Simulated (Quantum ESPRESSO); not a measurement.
# NaInH8(NF3)2 (changed cell): field gradients at the nuclei

```
CELL_PARAMETERS angstrom
      0.00000     4.42753     4.29602
      4.42753     0.00000     4.29602
      4.42753     4.42753     0.00000
ATOMIC_POSITIONS crystal
  Na 0.00000 0.00000 0.00000
  In 0.50000 0.50000 0.50000
  H  0.18074 0.18074 0.45332
  H  0.81926 0.81926 0.54668
  H  0.81480 0.54668 0.81926
  H  0.18520 0.45332 0.18074
  H  0.18074 0.18074 0.18520
  H  0.81926 0.81926 0.81480
  H  0.54668 0.81480 0.81926
  H  0.45332 0.18520 0.18074
  N  0.25000 0.25000 0.25000
  N  0.75000 0.75000 0.75000
  F  0.25673 0.25673 0.74327
  F  0.74327 0.74327 0.25673
  F  0.73996 0.26004 0.26004
  F  0.26004 0.73996 0.73996
  F  0.26004 0.73996 0.26004
  F  0.73996 0.26004 0.73996
```
The cell was made here from a computed Materials Project entry: strained by -2 % along the cube axis and by +1 % across it, atoms relaxed (PBE without dispersion, pw.x of a modified build of Quantum ESPRESSO, symmetry kept). The parent is NaInH8(NF3)2 in Fm-3m; whether this form has been observed was not checked. Stability against distortions was not tested.

Computed: field gradients by PBE PAW (JTH datasets; density from pw.x of Quantum ESPRESSO, gradients reconstructed from it by a script), 30 Ha, k-mesh 5×5×5 through Γ.

```csv
site,site symmetry,Vzz (10²¹ V/m²),η_Q,∣C_Q∣ (MHz)
Na (atom 1),4/mmm,-0.62,0.00,1.55 (²³Na)
In (atom 2),4/mmm,-2.23,0.00,41.4 (¹¹⁵In)
"H (atoms 3, 4, 5, 6, 7, 8, …)",m,3.08,0.01,0.21 (²H)
"N (atoms 11, 12)",-4m2,under 0.2,–,under 0.096 (¹⁴N)
"F1 (atoms 13, 14)",4mm,8.18,0.00,–
"F2 (atoms 15, 16, 17, 18)",m2m,8.05,0.04,–
```

Quadrupole moments taken as inputs (sizes, barn, from the tables of PySCF and pymatgen): ²³Na 0.104, ¹¹⁵In 0.77, ²H 0.00286, ¹⁴N 0.0204.

Convention: |Vzz| is the largest principal value, η_Q = (Vxx − Vyy)/Vzz, |C_Q| = |eQVzz/h|. Cores are frozen. Against all-electron runs on small test molecules, this scheme's |Vzz| missed by −17 % on In, −3 to +1 % on H, −6 to +4 % (−29 % in KF) on F. Na had no test against all-electron runs. Spin–orbit coupling is left out, a limit on In.
